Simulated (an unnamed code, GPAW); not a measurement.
## Dielectric function and optical constants of HfTiTe2 (model structure)

Aim: the dielectric function of HfTiTe2 (model structure), and the optical constants that follow from it. The cell was made here by substitution or stacking, whether or not such a phase is known. It was built so: 1 of the 2 Ti atoms of the cell replaced by Hf in the P6_3/mmc structure of TiTe. The cell is first relaxed with the unnamed code.

Program: GPAW 26.7.0. Level of theory: DFT, PBE, plane-wave PAW (GPAW data sets), scalar-relativistic, RPA, optical limit. Results are calculated unless marked as measured.

This is a report of a sequence of runs, with most program output left out.

## 1. Set-up

Symmetry: P-3m1, No. 164, trigonal system. Conventional cell: a = 3.929 Å, b = 3.929 Å, c = 6.548 Å, α = 90.00°, β = 90.00°, γ = 120.00°. Nearest to Hf lie 6 Te at 2.80 Å. Nearest to Te lie 3 Ti at 2.80 Å and 3 Hf at 2.80 Å. Ti has 6 Te at 2.80 Å nearest. 1 of the 2 Ti atoms of the cell replaced by Hf in the P6_3/mmc structure of TiTe. Farther neighbours and most contacts between anions are not listed.

Coordinates:

```cif
data_structure
_symmetry_space_group_name_H-M 'P 1'
_symmetry_Int_Tables_number 1
_cell_length_a 3.9290
_cell_length_b 3.9290
_cell_length_c 6.5480
_cell_angle_alpha 90.000
_cell_angle_beta 90.000
_cell_angle_gamma 120.000
_cell_volume 87.54
loop_
_atom_site_label
_atom_site_type_symbol
_atom_site_fract_x
_atom_site_fract_y
_atom_site_fract_z
_atom_site_occupancy
Hf1 Hf 0.00000 0.00000 0.50000 1
Te2 Te 0.66667 0.33333 0.75000 1
Te3 Te 0.33333 0.66667 0.25000 1
Ti4 Ti 0.00000 0.00000 0.00000 1
```

## 2. Relaxation

Spectra hang on bond lengths, so the cell is first brought to its minimum.

This step: DFT, PBE, plane-wave PAW, default files, scalar-relativistic, relaxation (unnamed code).

File input.yaml:

```yaml
crystal:
  lattice:
    - [3.9290251704, -2.9e-09, 0.0]
    - [-1.9645125827, 3.4026356111, 0.0]
    - [0.0, 0.0, 6.5480344]
  atoms:
    - { symbol: Hf, position: [0.0, 0.0, 0.5] }
    - { symbol: Te, position: [0.6666666667, 0.3333333333, 0.75] }
    - { symbol: Te, position: [0.3333333333, 0.6666666667, 0.25] }
    - { symbol: Ti, position: [0.0, 0.0, 0.0] }
kpoints:
  mp_grid: { grid: [7, 7, 4] }
scf:
  occupations: { method: fermi_dirac, width: 0.05 }
hamiltonian:
  xc: pbe
output:
  forces: true
  stress: true
relax:
  f_tol: 0.02
  max_steps: 50
  cell: {}
```

Command:

```bash
> dft run input.yaml --threads 1 --pin off --max-ram 4096MiB --backend cpu --events-out ev --progress --plain --runs-dir out
```

Elapsed: 65 s, on 1 thread of AMD EPYC 7R43, shared host; peak memory 0.5 GiB.

The steps of the relaxation:

| step | energy less that of the first step (eV) | largest force component (eV/Å) | pressure (GPa) | volume (Å³) |
| --- | --- | --- | --- | --- |
| 1 | 0.0000 | 1.1800 | 7.93 | 87.54 |
| 2 | -0.2132 | 0.8225 | -1.79 | 94.82 |
| 3 | -0.4261 | 0.0703 | -2.26 | 94.07 |
| 4 | -0.5694 | 0.2967 | -0.44 | 90.55 |
| 5 | -0.5821 | 0.0048 | 0.70 | 88.81 |
| 6 | -0.5844 | 0.0177 | -0.11 | 89.69 |
| 7 | -0.5845 | 0.0000 | 0.01 | 89.59 |
| 8* | -0.5942 | 0.0001 | 0.23 | 89.59 |
| 9 | -0.5950 | 0.0197 | -0.05 | 89.75 |
| 10 | -0.5950 | 0.0001 | 0.00 | 89.70 |
| 11* | -0.5951 | 0.0001 | 0.00 | 89.70 |

Relaxation steps marked * repeat the geometry before them on a plane-wave basis chosen anew for their cell, so energy and pressure can jump there.

Forces are held to the 12 operations that the run works with; a distortion that breaks them can't arise in this run.

```
     cell as run  before  after   change
           a (Å)   3.929  3.687   -6.2 %
           b (Å)   3.929  3.687   -6.2 %
           c (Å)   6.548  7.621  +16.4 %
volume (Å³/atom)   21.89  22.42   +2.5 %
```

The atoms that moved most (Å, as changes of fractional coordinates times the final cell):

```
atom     dx     dy      dz  length
 Te3  0.000  0.000  -0.085   0.085
 Te2  0.000  0.000   0.085   0.085
```

The relaxed structure:

```cif
data_structure
_symmetry_space_group_name_H-M 'P 1'
_symmetry_Int_Tables_number 1
_cell_length_a 3.6865
_cell_length_b 3.6865
_cell_length_c 7.6209
_cell_angle_alpha 90.000
_cell_angle_beta 90.000
_cell_angle_gamma 120.000
_cell_volume 89.70
loop_
_atom_site_label
_atom_site_type_symbol
_atom_site_fract_x
_atom_site_fract_y
_atom_site_fract_z
_atom_site_occupancy
Hf1 Hf 0.00000 0.00000 0.50000 1
Te2 Te 0.66667 0.33333 0.76114 1
Te3 Te 0.33333 0.66667 0.23886 1
Ti4 Ti 0.00000 0.00000 0.00000 1
```

The relaxation ends with a largest force component of 1.1e-4 eV/Å and a pressure of 0.00 GPa.

## 3. Ground state

The self-consistent density comes first; it also tells whether there is a gap, which decides the occupations and the need for a Drude term.

This step: DFT, PBE, plane-wave PAW (GPAW data sets), scalar-relativistic, ground state (GPAW 26.7.0).

File gs.py:

```python
from ase import Atoms
from ase.dft.bandgap import bandgap
from gpaw import GPAW, PW, FermiDirac

atoms = Atoms(['Hf', 'Te', 'Te', 'Ti'],
              cell=[[3.686545709664, -0.000000002707, 0.000000000000],
                    [-1.843272852488, 3.192642238135, 0.000000000000],
                    [0.000000000000, 0.000000000000, 7.620910031900]],
              scaled_positions=[[0.000000000000, 0.000000000000, 0.500000000000],
                                [0.666666666667, 0.333333333333, 0.761141339500],
                                [0.333333333333, 0.666666666667, 0.238858660500],
                                [0.000000000000, 1.000000000000, 0.000000000000]],
              pbc=[True, True, True])
atoms.calc = GPAW(mode=PW(400), xc='PBE', kpts={'size': (7, 7, 3), 'gamma': True},
                  occupations=FermiDirac(0.05), maxiter=150, txt='gs.txt')
print('energy (eV)', atoms.get_potential_energy())
print('Fermi level (eV)', atoms.calc.get_fermi_level())
print('valence electrons', atoms.calc.get_number_of_electrons())
print('gap (eV)', bandgap(atoms.calc, output=None)[0])
print('direct gap (eV)', bandgap(atoms.calc, direct=True, output=None)[0])
atoms.calc.write('gs.gpw')
```

Command:

```bash
> OMP_NUM_THREADS=1 python gs.py
```

This step gave:

* energy: -22.94 eV
* Fermi energy: 9.870 eV
* electrons: 36

There are states at the Fermi level within the smearing, so the occupations stay smeared and the carriers get a Drude term.

## 4. Bands for the response

The response needs many more empty bands than the density does.

This step: DFT, PBE, plane-wave PAW (GPAW data sets), scalar-relativistic, bands at fixed density (GPAW 26.7.0).

File nscf.py:

```python
from ase.dft.bandgap import bandgap
from gpaw import GPAW, FermiDirac

calc = GPAW('gs.gpw').fixed_density(kpts={'size': (12, 12, 6), 'gamma': True}, nbands=67, convergence={'bands': 61},
                                    occupations=FermiDirac(0.05), txt='nscf.txt')
print('gap (eV)', bandgap(calc, output=None)[0])
print('direct gap (eV)', bandgap(calc, direct=True, output=None)[0])
print('top band over the Fermi level (eV)', min(calc.get_eigenvalues(kpt=k)[60] for k in range(len(calc.get_ibz_k_points()))) - calc.get_fermi_level())
calc.write('full.gpw', mode='all')
```

Command:

```bash
> OMP_NUM_THREADS=1 python nscf.py
```

## 5. Dielectric function, RPA

Local fields let the induced charge screen the field inside the cell, which as a rule lowers ε, most along directions where the density is uneven.

This step: DFT, PBE, plane-wave PAW (GPAW data sets), scalar-relativistic, RPA, optical limit (GPAW 26.7.0).

File df.py:

```python
from gpaw.response.df import DielectricFunction

df = DielectricFunction('full.gpw', frequencies={'type': 'nonlinear', 'domega0': 0.03, 'omega2': 8},
                        ecut=30,
                        eta=0.1,
                        nbands=61,
                        rate=0.1,
                        txt='df.txt')
for direction in ['x', 'z']:
    df.get_dielectric_function(xc='RPA', direction=direction, filename=f'df_{direction}.csv')
```

Command:

```bash
> OMP_NUM_THREADS=1 python df.py
```

Some rows of df_x.csv (energy; Re and Im without local fields; Re and Im with them):

```text
0.000000, 537.054460, 0.000000, 536.799143, 0.000000
0.460735, 16.093105, 53.059732, 15.848404, 52.926242
0.943989, 0.017639, 33.218633, -0.125038, 33.132592
1.451455, 3.515116, 22.165620, 3.498466, 22.073471
1.984998, 1.690321, 16.776971, 1.706519, 16.796959
2.546682, 0.799239, 13.288355, 0.843155, 13.488246
3.138794, 1.489241, 9.473001, 1.333227, 9.654841
3.763875, 2.335089, 8.139481, 1.993361, 8.302504
4.424758, 1.491120, 8.896866, 0.982050, 8.870210
5.124608, 1.052664, 7.695965, 0.612694, 7.480039
5.866977, 1.651335, 8.373520, 1.325094, 7.950664
6.655862, -0.544767, 7.601796, -0.766055, 7.364877
7.495775, -2.039677, 7.622724, -2.195519, 7.261985
8.391833, -2.816004, 5.487038, -2.862837, 4.861488
9.349861, -2.544686, 3.873983, -2.277229, 3.299146
10.376517, -2.304647, 2.559542, -1.958365, 2.283815
11.479449, -1.817488, 1.377664, -1.635798, 1.400340
12.667487, -1.237009, 1.086949, -1.078061, 1.125753
13.950874, -0.963743, 0.842560, -0.787162, 0.916472
```

Sum at mesh points, not converged in k. Table of Im ε by photon energy; read off at these points:

| photon energy (eV) | E ∥ x | E ∥ z |
| --- | --- | --- |
| 0.5 | 50.0 | 52.1 |
| 1.0 | 29.2 | 31.5 |
| 1.5 | 22.0 | 21.4 |
| 2.0 | 16.7 | 16.3 |
| 2.5 | 13.4 | 15.8 |
| 3.0 | 10.1 | 12.6 |
| 3.5 | 8.75 | 11.8 |
| 4.0 | 8.83 | 10.0 |
| 4.5 | 8.67 | 11.1 |
| 5.0 | 7.48 | 9.46 |
| 5.5 | 6.67 | 9.89 |
| 6.0 | 8.13 | 12.1 |
| 6.5 | 7.58 | 10.2 |
| 7.0 | 7.26 | 7.66 |
| 7.5 | 7.25 | 5.97 |
| 8.0 | 4.99 | 4.32 |
| 8.5 | 4.41 | 3.01 |
| 9.0 | 3.45 | 2.41 |
| 9.5 | 3.11 | 2.49 |
| 10.0 | 2.53 | 2.02 |
| 10.5 | 2.20 | 1.59 |
| 11.0 | 1.70 | 1.38 |
| 11.5 | 1.39 | 1.21 |
| 12.0 | 1.11 | 0.898 |
| 12.5 | 1.23 | 0.866 |
| 13.0 | 0.983 | 0.804 |
| 13.5 | 0.989 | 0.849 |
| 14.0 | 0.901 | 0.875 |
| 14.5 | 0.737 | 0.651 |

Values under 1 per cm are given as 1; sum at mesh points, not converged in k. The absorption coefficient by photon energy:

```
photon energy (eV)  E ∥ x (1/cm)  E ∥ z (1/cm)
             0.492         2.1e5         2.2e5
             1.010         3.7e5         3.9e5
             1.486         4.7e5         4.2e5
             1.985         5.5e5         5.5e5
             2.508         6.3e5         6.3e5
             3.018         6.6e5         7.1e5
             3.510         7.2e5         8.1e5
             3.980         7.3e5         8.2e5
             4.516         9.0e5         1.0e6
             4.981         9.3e5         1.0e6
             5.515         9.4e5         1.2e6
             6.021         1.2e6         1.6e6
             6.494         1.3e6         1.7e6
             6.985         1.4e6         1.9e6
             7.496         1.7e6         1.9e6
             8.026         1.7e6         1.8e6
             8.516         1.8e6         1.8e6
             9.023         1.6e6         1.7e6
             9.483         1.7e6         1.7e6
            10.026         1.7e6         1.8e6
            10.519         1.7e6         1.6e6
            11.029         1.7e6         1.6e6
            11.479         1.6e6         1.6e6
            12.023         1.5e6         1.4e6
            12.504         1.5e6         1.4e6
            13.000         1.4e6         1.4e6
            13.512         1.4e6         1.3e6
            14.040         1.4e6         1.4e6
            14.493         1.4e6         1.3e6
```

The loss function −Im 1/ε at q → 0 has structure finer than the step of the table below, so its rows give means over 0.5 eV, whole bins alone (the curve runs from 0.305 to 15.0 eV). Peaks (eV: height): E ∥ z 13.51: 0.755.

Sum at mesh points, not converged in k. Table of loss function −Im 1/ε at q → 0 by energy loss; means over each step:

| energy loss (eV) | E ∥ x | E ∥ z |
| --- | --- | --- |
| 1.0 | 0.0315 | 0.0302 |
| 1.5 | 0.0465 | 0.0424 |
| 2.0 | 0.0584 | 0.0584 |
| 2.5 | 0.0752 | 0.0610 |
| 3.0 | 0.0969 | 0.0773 |
| 3.5 | 0.109 | 0.0827 |
| 4.0 | 0.106 | 0.0934 |
| 4.5 | 0.113 | 0.0930 |
| 5.0 | 0.131 | 0.102 |
| 5.5 | 0.141 | 0.0989 |
| 6.0 | 0.123 | 0.0852 |
| 6.5 | 0.131 | 0.0913 |
| 7.0 | 0.136 | 0.0964 |
| 7.5 | 0.130 | 0.106 |
| 8.0 | 0.149 | 0.116 |
| 8.5 | 0.158 | 0.126 |
| 9.0 | 0.198 | 0.167 |
| 9.5 | 0.207 | 0.198 |
| 10.0 | 0.218 | 0.186 |
| 10.5 | 0.248 | 0.227 |
| 11.0 | 0.267 | 0.264 |
| 11.5 | 0.310 | 0.294 |
| 12.0 | 0.394 | 0.356 |
| 12.5 | 0.474 | 0.483 |
| 13.0 | 0.548 | 0.541 |
| 13.5 | 0.605 | 0.716 |
| 14.0 | 0.638 | 0.627 |
| 14.5 | 0.738 | 0.690 |

The reflectivity at normal incidence has structure finer than the step of the table below, so its rows give means over 0.5 eV, whole bins alone (the curve runs from 0.305 to 15.0 eV). Peaks (eV: height): E ∥ x 8.58: 51.2, 10.95: 51.4, 12.83: 45.3; E ∥ z 1.70: 54.2, 8.45: 61.3, 10.17: 59.5, 11.87: 57.4, 13.00: 49.4, 14.40: 47.7.

Sum at mesh points, not converged in k. The reflectivity at normal incidence by photon energy; means over each step:

```csv
photon energy (eV),E ∥ x (%),E ∥ z (%)
1.0,59.5,60.0
1.5,52.6,52.5
2.0,49.3,48.2
2.5,46.2,46.2
3.0,41.0,43.6
3.5,38.1,42.3
4.0,36.3,40.0
4.5,38.1,40.8
5.0,36.2,39.7
5.5,33.5,40.0
6.0,36.5,46.7
6.5,39.3,50.6
7.0,40.2,54.2
7.5,44.8,55.9
8.0,47.1,57.8
8.5,49.1,60.2
9.0,46.3,56.8
9.5,46.8,52.5
10.0,49.3,57.0
10.5,48.5,56.3
11.0,50.6,54.8
11.5,50.6,54.9
12.0,48.7,54.9
12.5,43.0,48.7
13.0,42.5,47.4
13.5,40.3,39.3
14.0,41.4,42.4
14.5,42.6,47.0
```

Sum at mesh points, not converged in k. Im ε, E ∥ x against photon energy; read off at these points:

```
photon energy (eV)  without local fields  with local fields
               0.5                  50.2               50.0
               1.0                  29.3               29.2
               1.5                  22.1               22.0
               2.0                  16.7               16.7
               2.5                  13.3               13.4
               3.0                  9.87               10.1
               3.5                  8.48               8.75
               4.0                  8.69               8.83
               4.5                  8.73               8.67
               5.0                  7.63               7.48
               5.5                  6.92               6.67
               6.0                  8.57               8.13
               6.5                  7.83               7.58
               7.0                  7.62               7.26
               7.5                  7.61               7.25
               8.0                  5.29               4.99
               8.5                  4.90               4.41
               9.0                  4.07               3.45
               9.5                  3.59               3.11
              10.0                  2.72               2.53
              10.5                  2.41               2.20
              11.0                  1.68               1.70
              11.5                  1.37               1.39
              12.0                  1.14               1.11
              12.5                  1.23               1.23
              13.0                  1.02              0.983
              13.5                 0.994              0.989
              14.0                 0.822              0.901
              14.5                 0.654              0.737
```

From ε follow the optical constants at some laser and lamp lines:

| wavelength (nm) | n x | k x | R (%) x | 1/α x | n z | k z | R (%) z | 1/α z |
| --- | --- | --- | --- | --- | --- | --- | --- | --- |
| 1550 | 5.11 | 4.433 | 64.1 | 28 nm | 5.25 | 4.506 | 64.6 | 27 nm |
| 1064 | 3.86 | 3.361 | 55.8 | 25 nm | 4.01 | 3.320 | 55.6 | 26 nm |
| 633 | 3.07 | 2.782 | 49.5 | 18 nm | 3.08 | 2.799 | 49.7 | 18 nm |
| 532 | 2.71 | 2.599 | 47.2 | 16 nm | 3.18 | 2.411 | 45.4 | 18 nm |
| 450 | 2.41 | 2.386 | 44.3 | 15 nm | 2.80 | 2.589 | 47.0 | 14 nm |
| 365 | 2.34 | 2.183 | 41.2 | 13 nm | 2.69 | 2.288 | 42.9 | 13 nm |
| 248 | 2.03 | 1.842 | 35.4 | 11 nm | 2.32 | 2.038 | 38.9 | 9.7 nm |

In reflection the computed colour is light grey: x = 0.318, y = 0.332, luminous reflectivity 47 %.

## 6. Summary of results

**Reading.** At this level (PBE, RPA) HfTiTe2 is a metal. The mesh is too coarse to trust the carriers' weight, the reflectivity or the colour to better than tens of per cent. The cell grew by 2.5 % in volume. In reflection the computed colour is light grey: x = 0.318, y = 0.332, luminous reflectivity 47 %. The carriers' damping of 0.1 eV is typed, not computed; it shapes the response at the lowest energies. Spin-orbit coupling is left out although heavy atoms are present. In this version of GPAW the matrix elements of the optical limit are incomplete, which can lower ε − 1 by up to a tenth where first-row anions or d states rule, and shift it by more in d metals. GPAW's carrier term has the form −ωp²/(ω + i·rate)², which damps like twice the rate and fails at low energy, so the curves leave the lowest energies out. The sum runs over mesh points 0.16 Å⁻¹ apart with no interpolation, so peaks are partly noise of the mesh, and the Drude plasma energy, a sum over the Fermi surface, isn't converged.

[Machine, clock and banner lines and Python warnings are left out of the logs.]

[Logs are printed without paths, hosts, clocks, repeated set-up lines and the standing remarks that a program may print on its own settings, such as how far it seeks lower states.]

[Hosts, paths, dates, database ids (printed as entryN), source tags and the programs' standing remarks are cut or masked in the printed files.]
